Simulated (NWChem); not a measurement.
|  | SMILES | formula | geometry optimised at |
|---|---|---|---|
| A | CB(C)N | C2H8BN | B3LYP/6-31G* (spherical d) |
| B | [C@]1(Cl)(C[C@H]1F)F | C3H3ClF2 | B3LYP/6-31G* (spherical d) |
| C | CBNC | C2H8BN | B3LYP/6-31G* (spherical d) |
| D | CN(C)B | C2H8BN | B3LYP/6-31G* (spherical d) |

Task: Rank by dipole moment, lowest first, as NWChem gives it at PW6B95/def2-TZVP. Flexible species stand in one conformer each, which need not be the lowest.

Result: A (1.31 D), C (1.69 D), D (2.02 D), B (2.34 D)
